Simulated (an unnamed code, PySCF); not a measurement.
Process, species as SMILES: C[Si](C)(F)F [difluoro(dimethyl)silane] → C[Si](C)F + F atom (the F-Si bond at the site shown breaks; other sites are not compared here)
Each molecule is optimised on its own at B3LYP-D3(BJ)/def2-TZVP (unnamed code). Frequencies are from the unnamed code or PySCF.
Geometry of the first species:
SMILES: C[Si](F)(F)C
```xyz
11

Si     0.0009     0.0310    -0.0062
F      0.0726     1.2283     1.0557
F     -0.0176     0.7265    -1.4492
C     -1.5897    -0.8810     0.2337
C      1.5371    -0.9873     0.1424
H     -2.4411    -0.2061     0.1292
H     -1.6335    -1.3313     1.2275
H     -1.6958    -1.6782    -0.5048
H      1.6080    -1.4415     1.1328
H      1.5457    -1.7885    -0.5995
H      2.4249    -0.3716    -0.0129
```
Charge 0, spin multiplicity 1.

Property: bond dissociation energy (enthalpy at 298 K, with B3LYP-D3(BJ) rigid-rotor harmonic-oscillator terms), in kcal/mol. Cores are frozen in the correlated levels unless marked. Open shells are spin-unrestricted. No spin-orbit coupling. Non-relativistic unless marked X2C. CBS(X,Y): correlation extrapolated as X^-3; Hartree-Fock from the larger set.

```json
[
 {"level": "PBE/def2-TZVPD", "program": "unnamed code", "bond dissociation energy (kcal/mol)": "159.4", "minus last row": "-6.6"},
 {"level": "PBE-D3(BJ)/def2-TZVPD", "program": "unnamed code + dftd3", "bond dissociation energy (kcal/mol)": "159.7", "minus last row": "-6.3"},
 {"level": "B97M-V/def2-TZVPD", "program": "unnamed code", "bond dissociation energy (kcal/mol)": "162.4", "minus last row": "-3.6"},
 {"level": "B3LYP-D3(BJ)/def2-TZVPD", "program": "unnamed code + dftd3", "bond dissociation energy (kcal/mol)": "158.4", "minus last row": "-7.6"},
 {"level": "B3LYP-D4/def2-TZVPD", "program": "unnamed code + dftd4", "bond dissociation energy (kcal/mol)": "159.0", "minus last row": "-7.0"},
 {"level": "PBE0/6-31G*", "program": "unnamed code", "bond dissociation energy (kcal/mol)": "157.6", "minus last row": "-8.4"},
 {"level": "PBE0/def2-TZVP", "program": "unnamed code", "bond dissociation energy (kcal/mol)": "157.2", "minus last row": "-8.8"},
 {"level": "HSE06-D4/def2-TZVPD", "program": "unnamed code + dftd4", "bond dissociation energy (kcal/mol)": "157.2", "minus last row": "-8.8"},
 {"level": "B2GP-PLYP/def2-TZVPD", "program": "unnamed code", "bond dissociation energy (kcal/mol)": "161.5", "minus last row": "-4.5"},
 {"level": "B2PLYP/def2-TZVPD", "program": "unnamed code", "bond dissociation energy (kcal/mol)": "160.8", "minus last row": "-5.2"},
 {"level": "MP2/STO-3G", "program": "unnamed code", "bond dissociation energy (kcal/mol)": "95.5", "minus last row": "-70.5"},
 {"level": "CCSD/cc-pV(T+d)Z", "program": "unnamed code", "bond dissociation energy (kcal/mol)": "158.9", "minus last row": "-7.1"},
 {"level": "CCSD(T)/cc-pV(Q+d)Z", "program": "unnamed code", "bond dissociation energy (kcal/mol)": "164.3", "minus last row": "-1.7"},
 {"level": "X2C-CCSD(T)/cc-pVTZ-DK", "program": "unnamed code", "bond dissociation energy (kcal/mol)": "158.8", "minus last row": "-7.2"},
 {"level": "CCSD(T)/CBS(cc-pV(T+d)Z,cc-pV(Q+d)Z)", "program": "unnamed code", "bond dissociation energy (kcal/mol)": "166.0", "minus last row": "0.0"}
]
```
